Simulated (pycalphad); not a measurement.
All values are pycalphad results on the COST 507 light-alloy database (1999) (1 atm), not direct measurements. No gas phase is included, though pure Mg would boil below 1377 °C. These are 1990s assessments: newer ones move some temperatures and phases. Not assessed as a whole: an extrapolation from subsystems, which can miss ternary compounds. Kinetics are ignored, which matters at the lower temperatures.

### Question
How does the equilibrium phase assembly of Al-7.72Fe-0.26Mg-3.57Cu (at.%) change on cooling from 1377 °C to 97 °C?

### Answer
| T (°C) | phases above | phases below |
|---|---|---|
| 994.3 | LIQUID | AL13FE4 + LIQUID |
| 623.7 | AL13FE4 + LIQUID | AL13FE4 + FCC_A1 + LIQUID |
| 543.7 | AL13FE4 + FCC_A1 + LIQUID | AL13FE4 + ALCU_THETA + FCC_A1 + LIQUID |
| 541.0 | AL13FE4 + ALCU_THETA + FCC_A1 + LIQUID | AL13FE4 + ALCU_THETA + FCC_A1 |
| 269.2 | AL13FE4 + ALCU_THETA + FCC_A1 | AL13FE4 + ALCU_THETA + FCC_A1 + SPHASE |
Changes were sought between steps of 40 K, so a narrower field can be missed.

Database names, with the compositions (at.%) that they take in these runs: AL13FE4: Al 76 Fe 24; ALCU_THETA: Al 67 Cu 32; SPHASE: Al 50 Mg 25 Cu 25. FCC_A1 is fcc.
